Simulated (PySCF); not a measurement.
Gas-phase reaction: 4 CS₂ → S₈ + 4 C

Energies from PySCF, thermal terms from the rigid-rotor harmonic-oscillator model, ideal gas at 1 bar. The comparison is the NASA 1993 polynomial table, which mixes measured and estimated data. S°(298 K) at PBE0/def2-TZVP differs from the NASA 1993 table for S₈ (-8 J/mol/K); whether the harmonic model or the table's entry is off was not settled. † marks an energy on the PBE0/def2-TZVP geometry and frequencies; other levels use their own. MP2 and CCSD(T) freeze the core. 6-31G* has spherical d functions here. Open shells (unrestricted): C (multiplicity 3, electronic degeneracy 9); the rest are closed-shell singlets. Spin-orbit splitting is ignored; it lowers the true energy and changes the entropy of C. B3LYP is the form with VWN-RPA correlation. MP2 isn't extrapolated to the basis-set limit; its ΔH°(298 K) is 2840.3 kJ in def2-SVP and 2678.6 kJ in def2-TZVPP. CCSD(T) isn't extrapolated to the basis-set limit. The harmonic model lacks anharmonicity and excited electronic states, which grow with temperature; levels with a mode under 35 cm⁻¹ are left out. Soft modes under 120 cm⁻¹ make the harmonic entropy rough for S₈. The table's entry may be an old estimate for S₈ (not checked at source). Warning, large T1 diagnostic: CS₂ (CCSD(T)/def2-SVP†).

ΔH° and ΔS° at 298 K: table 2499 kJ, 111 J/K; B3LYP/6-31G* 2659 kJ, 113 J/K; BLYP/def2-TZVP† 2658 kJ, 107 J/K; CCSD(T)/def2-SVP† 2664 kJ, 107 J/K; MP2/def2-SVP† 2840 kJ, 107 J/K; MP2/def2-TZVPP† 2679 kJ, 107 J/K.

Q: With the heat capacities included, give log10 K at 600, 1400, 1600, 2000, 2500 K for each.

A: 
```
T (K)   table  B3LYP/6-31G*  BLYP/def2-TZVP†  CCSD(T)/def2-SVP†  MP2/def2-SVP†  MP2/def2-TZVPP†
-----  ------  ------------  ---------------  -----------------  -------------  ---------------
600    -211.3        -225.0           -225.3             -225.8         -241.1           -227.1
1400    -85.7         -91.5            -91.8              -92.0          -98.6            -92.6
1600    -73.9         -78.9            -79.2              -79.4          -85.2            -79.9
2000    -57.3         -61.2            -61.5              -61.7          -66.3            -62.1
2500    -44.0         -47.0            -47.4              -47.5          -51.2            -47.8
```
Ten kJ in ΔG° is worth 0.87 decades in K at 600 K and 0.21 at 2500 K. Holding ΔH° and ΔS° at their 298 K values would give -46.4 (table), -49.7 (B3LYP/6-31G*), -50.0 (BLYP/def2-TZVP†) at 2500 K.
